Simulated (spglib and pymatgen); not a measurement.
## ErSF: one structure

A powder of ErSF is tetragonal.

Simulated powder pattern, Cu Kα, λ = 1.54184 Å (kinematic, ideal powder, no thermal factors, no anomalous dispersion; the 18 strongest lines at most, above 1 %, up to 2θ = 90°):

```json
[
 {"2θ (°)": "26.33", "I/Imax (%)": "31"},
 {"2θ (°)": "27.36", "I/Imax (%)": "100"},
 {"2θ (°)": "34.08", "I/Imax (%)": "49"},
 {"2θ (°)": "35.87", "I/Imax (%)": "17"},
 {"2θ (°)": "43.57", "I/Imax (%)": "54"},
 {"2θ (°)": "47.10", "I/Imax (%)": "33"},
 {"2θ (°)": "48.97", "I/Imax (%)": "26"},
 {"2θ (°)": "56.45", "I/Imax (%)": "16"},
 {"2θ (°)": "57.00", "I/Imax (%)": "28"},
 {"2θ (°)": "60.06", "I/Imax (%)": "6.7"},
 {"2θ (°)": "62.17", "I/Imax (%)": "6.3"},
 {"2θ (°)": "70.30", "I/Imax (%)": "20"},
 {"2θ (°)": "71.77", "I/Imax (%)": "7.9"},
 {"2θ (°)": "74.59", "I/Imax (%)": "7.6"},
 {"2θ (°)": "77.93", "I/Imax (%)": "6.6"},
 {"2θ (°)": "81.05", "I/Imax (%)": "5.7"},
 {"2θ (°)": "81.89", "I/Imax (%)": "8.4"},
 {"2θ (°)": "87.86", "I/Imax (%)": "14"}
]
```

**Question.** Assign Miller indices and find the cell.

**Answer.** Centring P, a = 3.7200 Å, b = 3.7200 Å, c = 6.7700 Å, α = 90.00°, β = 90.00°, γ = 90.00°. Lines: 26.33° (002), 27.36° (101), 34.08° (110), 35.87° (102), 43.57° (112), 47.10° (103), 48.97° (200), 56.45° (202), 57.00° (211), 60.06° (104), 62.17° (212), 70.30° (213), 71.77° (220), 74.59° (105), 77.93° (222), 81.05° (214), 81.89° (310), 87.86° (312). The structure behind the pattern has space group P4/nmm, origin choice 1 (No. 129); the lines alone need not fix it.

The structure is the DFT-relaxed one (GGA, GGA+U or r2SCAN) of Materials Project entry mp-10932. (spglib and pymatgen; tolerance 0.01 Å.)
